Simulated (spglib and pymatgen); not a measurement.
## RbSmS2 structure problem

A powder of RbSmS$_{2}$ is trigonal.

Simulated powder pattern, Cu Kα, λ = 1.54184 Å (kinematic, ideal powder, no thermal factors, no anomalous dispersion; the 18 strongest lines at most, above 1 %, up to 2θ = 90°):

| 2θ (°) | I/Imax (%) |
|---|---|
| 11.54 | 24 |
| 23.19 | 22 |
| 25.92 | 43 |
| 29.26 | 100 |
| 37.03 | 7.2 |
| 40.12 | 37 |
| 43.52 | 34 |
| 46.85 | 13 |
| 47.41 | 6.1 |
| 49.89 | 18 |
| 51.36 | 7.2 |
| 53.31 | 18 |
| 60.67 | 10 |
| 62.07 | 7.3 |
| 66.31 | 13 |
| 69.54 | 5.8 |
| 71.18 | 15 |
| 77.59 | 10 |

Problem. Index the lines and give the lattice centring and cell parameters.

Solution. Centring R, a = 4.1588 Å, b = 4.1588 Å, c = 23.0106 Å, α = 90.00°, β = 90.00°, γ = 120.00°. Lines: 11.54° (0003), 23.19° (0006), 25.92° (0 1 -1 2), 29.26° (1 0 -1 4), 37.03° (1 0 -1 7), 40.12° (0 1 -1 8), 43.52° (1 1 -2 0), 46.85° (1 0 -1 10), 47.41° (0 0 0 12), 49.89° (1 1 -2 6), 51.36° (2 0 -2 2), 53.31° (0 2 -2 4), 60.67° (2 0 -2 8), 62.07° (0 1 -1 14), 66.31° (1 1 -2 12), 69.54° (1 2 -3 2), 71.18° (2 1 -3 4), 77.59° (1 2 -3 8). The structure behind the pattern has space group R-3m, hexagonal axes (No. 166); the lines alone need not fix it.

Structure: Materials Project mp-9364, relaxed with DFT. Analysis: spglib and pymatgen, 0.01 Å.
